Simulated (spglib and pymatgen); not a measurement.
The cell below is in an arbitrary setting: basis, origin, orientation and order of atoms are not standard.

```xyz
12
Lattice="1.0576 6.5094 -6.9350 7.8819 6.5517 0.0000 -1.3011 -6.5517 0.0000" Properties=species:S:1:pos:R:3 pbc="T T T"
Cl     1.5437     2.0095    -2.2634
Cl     4.8929     0.0828    -1.4093
Cl     5.0547     7.3028    -4.7856
Cl     0.7959     1.9605    -5.6457
Cl     1.2182    -1.2701    -2.5257
Cl     4.0275     3.8872    -6.4997
Cl     5.1668     3.2189    -3.1235
Cl     1.1214     5.2402    -5.3834
Ho     2.8027     3.2919    -4.3302
Ho     7.4188     7.2299    -3.5789
Na     6.7365     3.9955    -0.7271
Na     2.4274     0.0169    -0.2470
```

Problem. Reduce this cell to its standard setting and name the space group.

Solution. Triclinic, point group -1, Pearson symbol aP12; the primitive cell holds 12 atoms. Sites, in one of the equivalent choices of origin:

Space group P-1 (No. 2); a = 6.581 Å, b = 6.680 Å, c = 6.939 Å, α = 89.27°, β = 87.99°, γ = 78.77°

```json
[
 {"atom": "Na", "site": "2i", "symmetry": "1", "x": "0.2314", "y": "0.1962", "z": "0.5346"},
 {"atom": "Ho", "site": "2i", "symmetry": "1", "x": "0.7894", "y": "0.3002", "z": "0.0542"},
 {"atom": "Cl", "site": "2i", "symmetry": "1", "x": "0.6100", "y": "0.2073", "z": "0.3670"},
 {"atom": "Cl", "site": "2i", "symmetry": "1", "x": "0.0982", "y": "0.0018", "z": "0.2060"},
 {"atom": "Cl", "site": "2i", "symmetry": "1", "x": "0.0474", "y": "0.5022", "z": "0.2439"},
 {"atom": "Cl", "site": "2i", "symmetry": "1", "x": "0.5659", "y": "0.6876", "z": "0.1198"}
]
```

Structure: Materials Project mp-1209968, relaxed with DFT. (spglib and pymatgen; tolerance 0.01 Å.)
